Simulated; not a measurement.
**Stack of 2H-MoS2 under 2H-WSSe, unshifted in a perpendicular field**

Aim: how the stack of 2H-MoS2 under 2H-WSSe, unshifted screens a field along its normal, and what the field does to its bands. A positive field points along +c.

Program: an electronic-structure code. Level of theory: plane-wave DFT, PBE-D3(BJ), built-in PAW, in the first sound run; inputs show where later runs differ. Results are calculated unless marked as measured.

## Step 1: Starting point

The cell holds 6 atoms: 3 S, 1 Mo, 1 Se and 1 W. Its edges and angles: a = 3.215 Å, b = 3.215 Å, c = 50.817 Å, α = 90.0°, β = 90.0°, γ = 120.0°. Regions: layer 1: 2H-MoS2, 3 atoms (2 S and 1 Mo); layer 2: 2H-WSSe, 3 atoms (1 Se, 1 W and 1 S). Vacuum lies along c.

## Step 2: Relaxation

The starting cell is a guess, so the in-plane lattice and the atoms are relaxed first, with the slab cut off from its images along the normal.

input.yaml

```yaml
crystal:
  lattice:
    - [3.215, 0.0, 0.0]
    - [-1.6075, 2.7842716732, 0.0]
    - [0.0, 0.0, 50.8174105485]
  atoms:
    - { symbol: S, position: [0.3333333333, 0.6666666667, 0.4024211344] }
    - { symbol: Mo, position: [0.0, 0.0, 0.4345223149] }
    - { symbol: S, position: [0.3333333333, 0.6666666667, 0.4666234954] }
    - { symbol: Se, position: [0.3333333333, 0.6666666667, 0.5266422954] }
    - { symbol: W, position: [0.0, 0.0, 0.5642420061] }
    - { symbol: S, position: [0.3333333333, 0.6666666667, 0.5975788656] }
  periodic: [true, true, false]
kpoints:
  mp_grid: { grid: [12, 12, 1] }
hamiltonian:
  xc: pbe
  dispersion: d3bj
scf:
  occupations: { method: fermi_dirac, width: 0.05 }
  convergence: { dr2_threshold: 1.0e-09 }
relax:
  f_tol: 0.004
  max_steps: 90
  cell: {}
output:
  write_potential: true
  write_density: true
  volumetric_format: npy
```

Launch:

```console
> dft run input.yaml --threads 4 --pin off --max-ram 6144MiB --backend cpu --events-out ev --progress --plain --runs-dir out
```

Numbers of over 12 decimals in the logs are rounded to 6 here.

The program printed:

```text
Warning: relax.cell: scf.convergence.dr2_threshold = 1e-9 eV is looser than the 1.51246557893e-10 eV advised for a relaxation that steers and ends on the stress (1e-10 eV for each atom of the cell: 6, times the square of relax.cell.stress_2d_tol = 0.05 N/m over 19.9 Å (the atoms' height at the walk's start and 5 Å past either face), 2.510e-2 GPa, over a crystal's default 0.05). What an SCF threshold leaves in a stress goes as its square root, and in the free energy as the threshold itself, and one threshold admits the most on a small cell: [figures from the program's tests cut] Set scf.convergence.dr2_threshold to 1.51246557893e-10 eV or tighter. [rest of the remark cut]
Engine: dft, x86_64-unknown-linux-gnu
Pseudopotentials: kind: paw
Pseudopotential: S, paw, valence charge 6, recommended cutoff 420 eV (normal), S.paw
Pseudopotential: Mo, paw, valence charge 14, recommended cutoff 420 eV (normal), Mo.paw
Pseudopotential: Se, paw, valence charge 16, recommended cutoff 420 eV (normal), Se.paw
Pseudopotential: W, paw, valence charge 14, recommended cutoff 420 eV (normal), W.paw
Functional definition: PBE
  parameter kappa = 0.804
  parameter beta = 0.066725
  exchange = pbe_x(kappa = kappa, mu = beta*pi^2/3)
  correlation = pbe_c(beta = beta)
Crystal: 6 atoms, lattice volume = 454.889 Å³
Basis set: ecut = 420 eV, 9001 PW (Γ), exchange–correlation on 48×48×720 points (8 copies of the dense FFT grid, shifted against one another)
Bands: 38, of which v1, the nominal top of the filled ones, is band 31 counted from 1 (30 counted from 0)
Symmetry: 6 space group operations
Space group: P3m1 (ITA 156), of the structure as read, at distance tolerance 7.7e-5 Å
k-points: 19 of 144 (time reversal used)
Non-local potential: S, projectors of the file, l = 0: 2, l = 1: 2, l = 2: 2
Non-local potential: Mo, projectors of the file, l = 0: 3, l = 1: 2, l = 2: 2, l = 3: 1
Non-local potential: Se, projectors of the file, l = 0: 2, l = 1: 2, l = 2: 3, l = 3: 1
Non-local potential: W, projectors of the file, l = 0: 3, l = 1: 2, l = 2: 2, l = 3: 1
PAW form: soft (Blöchl's): semilocal exchange-correlation on the pseudo side does not see the compensation charge
PAW one-centre angular grid: S, 110 points (default); XC on 64 Gauss nodes
PAW one-centre angular grid: Mo, 590 points (default); XC on 64 Gauss nodes
PAW one-centre angular grid: Se, 590 points (default); XC on 64 Gauss nodes
PAW one-centre angular grid: W, 590 points (default); XC on 64 Gauss nodes
Initial density: superposition of atomic densities (neutral atoms: chi_scale 0, normalization atom), corrected by the library's trained network
Initial wavefunctions: pseudopotential atomic-orbital guess
Functional: x = pbe(κ = 0.804, μ = 0.219515), c = pbe(β = 0.066725)
SCF iter   1: F=—  HF=-23522.233318 eV  |F-HF|=—  |Δ(HF+E_count)|=         —  Δρ=2.94e-3  dr2=6.82e-2  ethr=1.77e-3  ⟨swp⟩=15.4  Hψ=5066  notcnv=0
preconditioner: auto → Resta (q_TF=auto, 1.957 Å⁻¹)  ε∞=2.9  [insulator: Δε(μ)=1.017 eV  Ē_g=7.601 eV  σ=0.050 eV  W_gap=1.00  n_scr=30 (ndim 8)  ℏωp=10.4 eV  f_vac=0.732  D(μ)=0.00/eV (n_scr^D=0)  ε∞_Penn≈2.9  vacuum switching on, ρ_ref=4.2e-3 e/Å³]
SCF iter   2: F=—  HF=-23522.236826 eV  |F-HF|=—  |Δ(HF+E_count)|=   3.51e-3  Δρ=1.78e-3  dr2=7.72e-2  ethr=1.10e-4  ⟨swp⟩=3.3  Hψ=1752  notcnv=0  defer=22
SCF iter   3: F=—  HF=-23522.236432 eV  |F-HF|=—  |Δ(HF+E_count)|=   3.95e-4  Δρ=1.38e-3  dr2=4.73e-2  ethr=1.10e-4  ⟨swp⟩=3.0  Hψ=1245  notcnv=0  defer=22
SCF iter   4: F=—  HF=-23522.235037 eV  |F-HF|=—  |Δ(HF+E_count)|=   1.39e-3  Δρ=7.00e-4  dr2=6.46e-3  ethr=7.62e-5  ⟨swp⟩=2.4  Hψ=1104  notcnv=0  defer=14
SCF iter   5: F=—  HF=-23522.234821 eV  |F-HF|=—  |Δ(HF+E_count)|=   2.16e-4  Δρ=2.65e-4  dr2=5.02e-4  ethr=1.04e-5  ⟨swp⟩=2.9  Hψ=1141  notcnv=0  defer=14
SCF iter   6: F=—  HF=-23522.234959 eV  |F-HF|=—  |Δ(HF+E_count)|=   1.38e-4  Δρ=1.17e-4  dr2=1.63e-4  ethr=8.09e-7  ⟨swp⟩=3.2  Hψ=1456  notcnv=0  defer=14
SCF iter   7: F=—  HF=-23522.234970 eV  |F-HF|=—  |Δ(HF+E_count)|=   1.10e-5  Δρ=6.00e-5  dr2=2.53e-5  ethr=2.63e-7  ⟨swp⟩=2.9  Hψ=1147  notcnv=0  defer=14
SCF iter   8: F=—  HF=-23522.235078 eV  |F-HF|=—  |Δ(HF+E_count)|=   1.08e-4  Δρ=1.88e-5  dr2=2.58e-6  ethr=4.08e-8  ⟨swp⟩=3.4  Hψ=1444  notcnv=0  defer=14
SCF iter   9: F=—  HF=-23522.234935 eV  |F-HF|=—  |Δ(HF+E_count)|=   1.43e-4  Δρ=7.62e-6  dr2=4.29e-7  ethr=4.16e-9  ⟨swp⟩=3.0  Hψ=1268  notcnv=0  defer=14
SCF iter  10: F=—  HF=-23522.234936 eV  |F-HF|=—  |Δ(HF+E_count)|=   3.64e-7  Δρ=6.09e-6  dr2=5.45e-7  ethr=6.92e-10  ⟨swp⟩=3.2  Hψ=1467  notcnv=0  defer=14
SCF iter  11: F=—  HF=-23522.234936 eV  |F-HF|=—  |Δ(HF+E_count)|=   1.02e-8  Δρ=1.53e-6  dr2=1.29e-8  ethr=6.92e-10  ⟨swp⟩=2.6  Hψ=1002  notcnv=0  defer=14
SCF iter  12: F=—  HF=-23522.234936 eV  |F-HF|=—  |Δ(HF+E_count)|=   1.83e-8  Δρ=3.71e-7  dr2=2.62e-9  ethr=2.08e-11  ⟨swp⟩=3.5  Hψ=1631  notcnv=0  defer=14
SCF iter  13: F=-23522.234936 eV  HF=-23522.234936 eV  |F-HF|=5.28e-10  |Δ(HF+E_count)|=  1.93e-10  Δρ=1.55e-7  dr2=8.42e-10  ethr=1.61e-12  ⟨swp⟩=12.5  Hψ=5836  notcnv=0
SCF 1 converged in 13 iterations: F = -23522.234936 eV  dr2 = 8.42e-10
  greatest PAW one-centre occupation: 1.000 electrons in one spin orbital (limit 2), on the Se atom at site 3 (counted from 0), in its partial waves of l = 2
relax step   1: F+E_penalty+E_count = -23522.23493567 eV  Δ(F+E_penalty+E_count) = +0.000e0 eV  max|allowed force component| = 2.938e0 eV/Å  Δτ_max = 0.0000 Å  P = -10.468 N/m  Ω = 454.889 Å³  fix = [c, alpha, beta]  reactions: c -0.000 N/m  (13 SCF iters, accepted)
Crystal: 6 atoms, lattice volume = 450.959 Å³
Basis set: ecut = 420 eV, 8917 PW (Γ), exchange–correlation on 48×48×720 points (8 copies of the dense FFT grid, shifted against one another)
Initial density: handed on by an earlier stage of this run
Initial wavefunctions: those handed on with the density
iter 1 solved again at ethr=3.93e-4 eV; its pass at ethr=3.10e-3 eV (dr2=2.44e-1 eV) is discarded
SCF iter   1: F=—  HF=-23522.934870 eV  |F-HF|=—  |Δ(HF+E_count)|=         —  Δρ=5.54e-3  dr2=2.55e-1  ethr=3.93e-4  ⟨swp⟩=2.2  Hψ=5431  notcnv=0
preconditioner: auto → Resta (q_TF=auto, 1.960 Å⁻¹)  ε∞=2.7  [insulator: Δε(μ)=0.795 eV  Ē_g=8.006 eV  σ=0.050 eV  W_gap=1.00  n_scr=30 (ndim 8)  ℏωp=10.5 eV  f_vac=0.738  D(μ)=0.00/eV (n_scr^D=0)  ε∞_Penn≈2.7  vacuum switching on, ρ_ref=4.6e-3 e/Å³]
SCF iter   2: F=—  HF=-23522.912010 eV  |F-HF|=—  |Δ(HF+E_count)|=   2.29e-2  Δρ=3.38e-3  dr2=1.36e-1  ethr=3.93e-4  ⟨swp⟩=3.9  Hψ=1375  notcnv=0  defer=1
[...]
SCF iter  11: F=—  HF=-23522.918382 eV  |F-HF|=—  |Δ(HF+E_count)|=   1.36e-4  Δρ=2.77e-6  dr2=4.17e-8  ethr=7.25e-10  ⟨swp⟩=3.5  Hψ=1592  notcnv=0  defer=21
SCF iter  12: F=—  HF=-23522.918383 eV  |F-HF|=—  |Δ(HF+E_count)|=   5.77e-8  Δρ=1.09e-6  dr2=2.86e-8  ethr=6.73e-11  ⟨swp⟩=3.1  Hψ=1445  notcnv=0  defer=21
SCF iter  13: F=—  HF=-23522.918383 eV  |F-HF|=—  |Δ(HF+E_count)|=   3.11e-9  Δρ=5.50e-7  dr2=7.71e-9  ethr=4.62e-11  ⟨swp⟩=2.9  Hψ=1105  notcnv=0  defer=21
SCF iter  14: F=-23522.918383 eV  HF=-23522.918383 eV  |F-HF|=2.98e-10  |Δ(HF+E_count)|=  4.87e-10  Δρ=1.67e-7  dr2=2.69e-10  ethr=1.61e-12  ⟨swp⟩=11.3  Hψ=6339  notcnv=0
SCF 3 converged in 14 iterations: F = -23522.918383 eV  dr2 = 2.69e-10
relax step   3: F+E_penalty+E_count = -23522.91838252 eV  Δ(F+E_penalty+E_count) = -2.651e-2 eV  max|allowed force component| = 3.196e-1 eV/Å  Δτ_max = 0.1948 Å  P = -1.297 N/m  Ω = 448.106 Å³  energy of the carried Pulay correction = +2.145e-4 eV  fix = [c, alpha, beta]  reactions: c -0.000 N/m  (14 SCF iters, accepted)
[...]
relax step   4: F+E_penalty+E_count = -23522.92413430 eV  Δ(F+E_penalty+E_count) = -5.752e-3 eV  max|allowed force component| = 8.001e-2 eV/Å  Δτ_max = 0.0445 Å  P = +0.431 N/m  Ω = 445.818 Å³  energy of the carried Pulay correction = +2.876e-4 eV  fix = [c, alpha, beta]  reactions: c +0.000 N/m  (13 SCF iters, accepted)
[...]
relax step   5: F+E_penalty+E_count = -23522.92471640 eV  Δ(F+E_penalty+E_count) = -5.821e-4 eV  max|allowed force component| = 1.416e-2 eV/Å  Δτ_max = 0.0151 Å  P = +0.018 N/m  Ω = 446.627 Å³  energy of the carried Pulay correction = +2.617e-4 eV  fix = [c, alpha, beta]  reactions: c +0.000 N/m  (11 SCF iters, accepted)
[...]
relax step   6: F+E_penalty+E_count = -23522.92475720 eV  Δ(F+E_penalty+E_count) = -4.080e-5 eV  max|allowed force component| = 4.431e-3 eV/Å  Δτ_max = 0.0048 Å  P = -0.012 N/m  Ω = 446.603 Å³  energy of the carried Pulay correction = +2.625e-4 eV  fix = [c, alpha, beta]  reactions: c -0.000 N/m  (10 SCF iters, accepted)
[...]
relax step   7: F+E_penalty+E_count = -23522.92476259 eV  Δ(F+E_penalty+E_count) = -5.395e-6 eV  max|allowed force component| = 1.636e-3 eV/Å  Δτ_max = 0.0024 Å  P = -0.004 N/m  Ω = 446.596 Å³  energy of the carried Pulay correction = +2.627e-4 eV  fix = [c, alpha, beta]  reactions: c -0.000 N/m  (10 SCF iters, accepted)
Initial wavefunctions: pseudopotential atomic-orbital guess (no wavefunctions were taken with the density)
iter 1 solved again at ethr=8.62e-8 eV; its pass at ethr=3.10e-3 eV (dr2=5.34e-5 eV) is discarded
SCF iter   1: F=—  HF=-23522.924643 eV  |F-HF|=—  |Δ(HF+E_count)|=         —  Δρ=1.41e-5  dr2=1.30e-7  ethr=8.62e-8  ⟨swp⟩=6.6  Hψ=9099  notcnv=0
preconditioner: auto → Resta (q_TF=auto, 1.963 Å⁻¹)  ε∞=2.7  [insulator: Δε(μ)=0.748 eV  Ē_g=8.091 eV  σ=0.050 eV  W_gap=1.00  n_scr=30 (ndim 8)  ℏωp=10.5 eV  f_vac=0.732  D(μ)=0.00/eV (n_scr^D=0)  ε∞_Penn≈2.7  vacuum switching on, ρ_ref=4.7e-3 e/Å³]
SCF iter   2: F=—  HF=-23522.924465 eV  |F-HF|=—  |Δ(HF+E_count)|=   1.78e-4  Δρ=7.10e-6  dr2=3.23e-8  ethr=2.09e-10  ⟨swp⟩=4.9  Hψ=2228  notcnv=0
SCF iter   3: F=—  HF=-23522.924465 eV  |F-HF|=—  |Δ(HF+E_count)|=   2.30e-8  Δρ=1.35e-6  dr2=1.20e-8  ethr=5.20e-11  ⟨swp⟩=3.0  Hψ=1533  notcnv=0
SCF iter   4: F=—  HF=-23522.924465 eV  |F-HF|=—  |Δ(HF+E_count)|=  2.44e-10  Δρ=5.97e-7  dr2=5.65e-9  ethr=1.93e-11  ⟨swp⟩=3.2  Hψ=1344  notcnv=0
SCF iter   5: F=-23522.924465 eV  HF=-23522.924465 eV  |F-HF|=4.91e-10  |Δ(HF+E_count)|=  1.20e-10  Δρ=2.67e-7  dr2=3.79e-10  ethr=1.61e-12  ⟨swp⟩=14.9  Hψ=6880  notcnv=0
SCF 8 converged in 5 iterations: F = -23522.924465 eV  dr2 = 3.79e-10
relax step   8: F+E_penalty+E_count = -23522.92446524 eV  Δ(F+E_penalty+E_count) = +2.974e-4 eV  max|allowed force component| = 1.707e-3 eV/Å  Δτ_max = 0.0000 Å  P = -0.000 N/m  Ω = 446.596 Å³  fix = [c, alpha, beta]  reactions: c -0.000 N/m  stress off target by 2.84e-4 N/m on what of the cell is left free  SCF on the basis re-selected at this cell (its energy is not comparable with the rows above)  (5 SCF iters)
basis re-selected at this cell: Δ(F+E_penalty+E_count) = +2.974e-4 eV, ΔP = +0.003 N/m vs the last step (what re-selecting the basis moved, of the pressure what is left beyond the Pulay correction that the steps carried, after the strain that the cell walked since its last selection, with what the two solves' SCF thresholds leave and, on support functions, any second-order correction that the steps lacked; it is no m [...]
WARN: The output density's exchange-correlation potential varies sharply where the density is thin. Do not read a vacuum level from v_tot or v_xc, or from such a field of the output density. On a cell that repeats whose density bears no net charge and no dipole along the vacuum's axis use v_es (v_loc + v_h of the components); under efield.dipole_correction with no amplitude use v_es + v_field, which holds any externa [...]
SCF converged after 5 iterations
Free energy (F): -23522.924465 eV
Harris-Foulkes:  -23522.924465 eV  (|F-HF|=4.91e-10)
Internal energy: -23522.924450 eV  (E = F + TS)
E sigma→0 (E₀):  -23522.924458 eV
Entropy (-TS):   -0.000015 eV (-0.003 meV/atom)
Fermi energy:    -5.023053 eV
--- Per-component energies (eV) ---
  E_band       = -1727.636498
  E_kinetic    = 1334.515214
  E_local      = -355234.446811  (includes V_loc(G=0)·N_el)
  E_nonlocal   = -367.285352
  E_hartree    = 176717.667615
  E_xc         = -848.039733
  E_vxc        = -831.111470  (∫ρ·V_xc dr)
  E_paw        = -15475.754790  (= ΣΔE_a)
  E_vpaw       = -64.640259  (= ΣTr[D̂ρ^β])
  E_aug_tail   = -0.000613  (compensation charges beyond the density's cutoff)
  E_ewald      = 170352.596161
  E_disp       = -2.176140  (pairwise vdW)
  E_smearing   = -0.000015  (= −TS)
  E_closure    = 0.000000  (closes the sum)
  Σ components = -23522.924465   (vs F -23522.924465, Δ=0.00e0)
--- Forces (eV/Å), atoms counted from 1 ---
  atom   1  S      0.00000000    -0.00000000     0.00093700
  atom   2  Mo     0.00000000    -0.00000000     0.00071691
  atom   3  S     -0.00000000    -0.00000000    -0.00157037
  atom   4  Se     0.00000000    -0.00000000    -0.00058931
  atom   5  W      0.00000000     0.00000000    -0.00120494
  atom   6  S     -0.00000000     0.00000000     0.00170672
  max |Σ_I F_I| component: 4.00e-6 eV/Å
--- 2D stress c σ (N/m, compression-positive) ---
       -0.000284      -0.000000      -0.000000
        0.000000      -0.000284      -0.000000
       -0.000000      -0.000000      -0.000000
  P = ½ c Tr σ = -0.0003 N/m
--- Band table (eV; the first three rows and the last of 19) ---
  k-point 0: bands = [... 27 lower, -6.5077, -6.5077, -6.2161, -5.5928, -3.5345, -3.5345, -3.2709, -3.2709, ... 3 higher]
  k-point 1: bands = [... 27 lower, -6.6683, -6.6139, -6.2125, -5.6392, -3.6649, -3.5360, -3.3874, -3.3541, ... 3 higher]
  k-point 2: bands = [... 27 lower, -6.9391, -6.8281, -6.4385, -5.8611, -3.9727, -3.7278, -3.6578, -3.1104, ... 3 higher]
  k-point 18: bands = [... 27 lower, -8.4555, -7.7950, -6.3146, -5.3986, -4.6506, -3.4224, -3.2379, -2.7606, ... 3 higher]
  the weakly bound empty levels are not read free of the cell's end (no_gap_told)
--- Relaxed structure (7 steps of the walk, 7 accepted, 1 SCFs on fresh bases) ---
  F+E_penalty+E_count = -23522.92446524 eV   max|allowed force component| = 1.707e-3 eV/Å   (the final SCF, on the basis selected at the relaxed cell)
  cell:  # Å, volume = 446.5961 Å³
    - [3.185561, 0, 0]
    - [-1.592780, 2.758777, 0]
    - [0, 0, 50.8174105485]
  atoms:
    - { symbol: S, position: [0.333333, 0.666667, 0.401056] }
    - { symbol: Mo, position: [-3.3099520474792334e-18, -3.7007434155248955e-17, 0.431693] }
    - { symbol: S, position: [0.333333, 0.666667, 0.462292] }
    - { symbol: Se, position: [0.333333, 0.666667, 0.532749] }
    - { symbol: W, position: [3.011118687076723e-18, -3.700743415524894e-17, 0.566816] }
    - { symbol: S, position: [0.333333, 0.666667, 0.597424] }
```

Elapsed: 78 s, on 4 threads of Intel Xeon 6975P-C (Granite Rapids), shared host; peak memory 1 GiB.

The steps of the relaxation:

| step | energy less that of the first step (eV) | largest force component (eV/Å) | volume (Å³) |
| --- | --- | --- | --- |
| 1 | 0.0000 | 2.9379 | 454.89 |
| 2 | -0.6569 | 0.8189 | 450.96 |
| 3 | -0.6834 | 0.3196 | 448.11 |
| 4 | -0.6892 | 0.0800 | 445.82 |
| 5 | -0.6898 | 0.0142 | 446.63 |
| 6 | -0.6898 | 0.0044 | 446.60 |
| 7 | -0.6898 | 0.0016 | 446.60 |
| 8* | -0.6895 | 0.0017 | 446.60 |

Relaxation steps marked * repeat the geometry before them on a plane-wave basis chosen anew for their cell, so energy and pressure can jump there.

Forces are held to the 6 operations that the run works with; a distortion that breaks them can't arise in this run.

| cell as run | before | after | change |
| --- | --- | --- | --- |
| a (Å) | 3.215 | 3.186 | -0.9 % |
| b (Å) | 3.215 | 3.186 | -0.9 % |

The atoms that moved most (Å, along periodic axes as changes of fractional coordinates times the final cell, across vacuum about the mean position):

| atom | dx | dy | dz | length |
| --- | --- | --- | --- | --- |
| Se4 | 0.000 | 0.000 | 0.310 | 0.310 |
| S3 | 0.000 | 0.000 | -0.220 | 0.220 |
| Mo2 | 0.000 | 0.000 | -0.144 | 0.144 |
| W5 | 0.000 | 0.000 | 0.131 | 0.131 |
| S1 | 0.000 | 0.000 | -0.069 | 0.069 |
| S6 | 0.000 | 0.000 | -0.008 | 0.008 |

Final coordinates:

```xyz
6
Lattice="3.1856 0.0000 0.0000 -1.5928 2.7588 0.0000 0.0000 0.0000 50.8174" Properties=species:S:1:pos:R:3
S     0.0000    1.8392   20.3806
Mo    0.0000    0.0000   21.9375
S     0.0000    1.8392   23.4925
Se    0.0000    1.8392   27.0729
W     0.0000    0.0000   28.8041
S     0.0000    1.8392   30.3596
```

The lattice constant a goes from 3.215 to 3.186 Å.

(Continued in part 2 of 4.)

[Logs are printed without paths, hosts, clocks, repeated set-up lines and the standing remarks that a program may print on its own settings, such as how far it seeks lower states.]

[Hosts, paths, dates, database ids (printed as entryN), source tags and the programs' standing remarks are cut or masked in the printed files.]

[Maps of the electrostatic potential energy from the program leave out the sawtooth potential of an applied field or a dipole correction, so their vacuum need not be flat; planar profiles and work functions include it.]
